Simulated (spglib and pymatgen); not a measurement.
Space group C2/m (No. 12); a = 21.027 Å, b = 5.680 Å, c = 11.050 Å, α = 90.00°, β = 97.16°, γ = 90.00°

| atom | site | symmetry | x | y | z |
|---|---|---|---|---|---|
| K | 4i | m | 0.4855 | 0.0000 | 0.1663 |
| K | 4i | m | 0.2845 | 0.0000 | 0.1024 |
| K | 4i | m | 0.2243 | 0.0000 | 0.4072 |
| K | 4i | m | 0.0461 | 0.0000 | 0.3432 |
| Ga | 4i | m | 0.1739 | 0.5000 | 0.2375 |
| Au | 4i | m | 0.2092 | 0.0000 | 0.7325 |
| Au | 4i | m | 0.3759 | 0.0000 | 0.5733 |
| Au | 2d | 2/m | 0.0000 | 0.5000 | 0.5000 |
| Au | 2a | 2/m | 0.0000 | 0.0000 | 0.0000 |
| Au | 4i | m | 0.0995 | 0.0000 | 0.8523 |
| Au | 8j | 1 | 0.1022 | 0.2500 | 0.6325 |
| Au | 8j | 1 | 0.1177 | 0.2385 | 0.0790 |

Problem. List the strongest reflections for Cu Kα radiation (λ = 1.54184 Å).

Solution. Simulated powder pattern, Cu Kα, λ = 1.54184 Å (kinematic, ideal powder, no thermal factors, no anomalous dispersion; the 30 strongest lines at most, above 1 %, up to 2θ = 90°):

| 2θ (°) | d (Å) | I/Imax (%) | hkl |
|---|---|---|---|
| 8.48 | 10.431 | 19 | (200) |
| 10.95 | 8.077 | 8.5 | (-2 0 1) |
| 12.42 | 7.126 | 8.5 | (201) |
| 17.00 | 5.216 | 54 | (400) |
| 17.31 | 5.123 | 52 | (-2 0 2) |
| 18.33 | 4.839 | 100 | (111) |
| 28.92 | 3.088 | 8.4 | (-1 1 3) |
| 33.08 | 2.708 | 18 | (313) |
| 33.97 | 2.639 | 8.7 | (710) |
| 34.05 | 2.633 | 11 | (-7 1 1) |
| 34.34 | 2.611 | 9.6 | (-8 0 1) |
| 34.38 | 2.609 | 19 | (-5 1 3) |
| 34.39 | 2.608 | 15 | (800) |
| 35.03 | 2.561 | 26 | (-4 0 4) |
| 36.01 | 2.494 | 21 | (420) |
| 36.16 | 2.484 | 21 | (-2 2 2)+(-1 1 4) |
| 37.16 | 2.420 | 70 | (222)+(114) |
| 40.10 | 2.249 | 12 | (802) |
| 40.62 | 2.221 | 12 | (422) |
| 40.99 | 2.202 | 13 | (-2 0 5) |
| 41.95 | 2.154 | 9.6 | (-9 1 1) |
| 43.09 | 2.099 | 21 | (-6 2 2) |
| 43.37 | 2.086 | 15 | (10 0 0) |
| 44.57 | 2.033 | 11 | (604) |
| 44.70 | 2.027 | 10 | (-3 1 5)+(514) |
| 46.02 | 1.972 | 8.7 | (024) |
| 48.77 | 1.867 | 14 | (-8 2 2) |
| 59.91 | 1.544 | 9.2 | (-2 2 6)+(-3 3 4) |
| 65.76 | 1.420 | 11 | (040) |
| 68.40 | 1.372 | 9.1 | (027) |

The structure is the DFT-relaxed one (GGA, GGA+U or r2SCAN) of Materials Project entry mp-31484. Worked out with spglib and pymatgen to 0.01 Å.
